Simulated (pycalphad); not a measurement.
All values are pycalphad results on the COST 507 light-alloy database (1999) (1 atm), not direct measurements. These are 1990s assessments: newer ones move some temperatures and phases. Amounts are mole fractions of atoms.

Give the equilibrium state of Ce-3.546Al (wt.%) at 650 K.


```
T = 650.00 K, P = 101325 Pa, N = 1 mol of atoms
G = -58455 J/mol, H = -5331 J/mol, S = 81.73 J/(mol K)  (SER reference)
chemical potentials (J/mol): Ce -49525, Al -105231
phase             fraction      x(Ce)      x(Al)
AL_CEND3H           0.6412     0.7500     0.2500
FCC_A1              0.3588     1.0000   6.69e-12
```

Give the equilibrium state of Ce-3.546Al (wt.%) at 500 K.


```
T = 500.00 K, P = 101325 Pa, N = 1 mol of atoms
G = -46801 J/mol, H = -10525 J/mol, S = 72.55 J/(mol K)  (SER reference)
chemical potentials (J/mol): Ce -36299, Al -101818
phase             fraction      x(Ce)      x(Al)
AL_CEND3L           0.6412     0.7500     0.2500
FCC_A1              0.3588     1.0000   5.96e-14
```

Database names, with the compositions (at.%) that they take in these runs: AL_CEND3H: Ce 75 Al 25; AL_CEND3L: Ce 75 Al 25. FCC_A1 is fcc.
